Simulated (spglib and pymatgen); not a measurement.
The cell below is in an arbitrary setting: basis, origin, orientation and order of atoms are not standard.

```
Ba4P2O
1.0
   -4.26425    -0.33149     9.56757
   -4.01294    -8.90627     6.65298
    2.16500    -2.28405     6.90640
Ba O P
8 2 4
Cartesian
 -2.67865  -5.48169   6.14506
 -3.73373  -8.93492  11.03638
 -2.93272  -7.62876  16.91987
 -0.72434  -4.38824  10.06427
 -6.10126  -9.70429  15.69434
 -3.14341  -4.25126  13.93268
 -2.88664 -10.68057  14.36375
 -4.78336 -10.24269  19.27337
 -3.83500 -10.46163  16.81856
 -5.96712 -10.62738  21.60235
 -2.03530  -7.05314   8.85236
 -4.06940  -7.32231  13.94886
 -3.78676  -2.67981  11.22538
 -1.75266  -2.41064   6.12888
```

Question: Find the space group, the conventional cell and the occupied Wyckoff positions.

Answer: Orthorhombic, point group mmm, Pearson symbol oS28; the primitive cell holds 14 atoms. Sites, in one of the equivalent choices of origin:

Space group Cmce (No. 64); a = 7.227 Å, b = 16.617 Å, c = 7.590 Å, α = β = γ = 90.00°

```json
[
 {"atom": "Ba", "site": "8f", "symmetry": "m..", "x": "0.0000", "y": "0.3236", "z": "0.4337"},
 {"atom": "Ba", "site": "8e", "symmetry": ".2.", "x": "0.2500", "y": "0.0199", "z": "0.2500"},
 {"atom": "P", "site": "8f", "symmetry": "m..", "x": "0.0000", "y": "0.3652", "z": "0.0226"},
 {"atom": "O", "site": "4a", "symmetry": "2/m..", "x": "0.0000", "y": "0.0000", "z": "0.0000"}
]
```

Coordinates from mp-28164 of the Materials Project (computed, not measured). (spglib and pymatgen; tolerance 0.01 Å.)
